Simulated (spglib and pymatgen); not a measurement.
# CsYMnSe₃ in Cmcm

Space group Cmcm (No. 63); a = 4.2558 Å, b = 16.1498 Å, c = 11.0988 Å, α = 90.00°, β = 90.00°, γ = 90.00°

```
atom  site  symmetry       x       y       z
----  ----  --------  ------  ------  ------
Cs      4c       m2m  0.0000  0.2572  0.2500
Y       4a     2/m..  0.0000  0.0000  0.0000
Mn      4c       m2m  0.0000  0.5372  0.2500
Se      8f       m..  0.0000  0.6160  0.0576
Se      4c       m2m  0.0000  0.0545  0.7500
```

In the conventional cell, repeated periodically, the Y atom at (0.0000, 0.0000, 0.0000) of the first cell is replaced by Sc; no atom relaxes.

**Question.** Give the symmetry of the changed crystal and its independent sites.

**Answer.** Monoclinic, point group 2/m (order 4, from 8), Pearson symbol mP24. Geometry alone; nothing is said of energy. Sites in one of the equivalent settings:

Space group P2/m (No. 10); a = 11.0988 Å, b = 4.2558 Å, c = 16.1498 Å, α = β = γ = 90.00°

| atom | site | symmetry | x | y | z |
|---|---|---|---|---|---|
| Cs | 2n | m | 0.7500 | 0.5000 | 0.2428 |
| Cs | 2m | m | 0.2500 | 0.0000 | 0.2573 |
| Y | 1d | 2/m | 0.5000 | 0.0000 | 0.0000 |
| Sc | 1a | 2/m | 0.0000 | 0.0000 | 0.0000 |
| Mn | 2m | m | 0.2500 | 0.0000 | 0.5372 |
| Mn | 2n | m | 0.2500 | 0.5000 | 0.0372 |
| Se | 2m | m | 0.5576 | 0.0000 | 0.3840 |
| Se | 2n | m | 0.4424 | 0.5000 | 0.1160 |
| Se | 2n | m | 0.0576 | 0.5000 | 0.1160 |
| Se | 2m | m | 0.0576 | 0.0000 | 0.6160 |
| Se | 2m | m | 0.7500 | 0.0000 | 0.0545 |
| Se | 2n | m | 0.2500 | 0.5000 | 0.4455 |
| Y | 1h | 2/m | 0.5000 | 0.5000 | 0.5000 |
| Y | 1f | 2/m | 0.0000 | 0.5000 | 0.5000 |

Structure: Materials Project mp-1213646, relaxed with DFT. By spglib and pymatgen, symprec 0.01 Å.
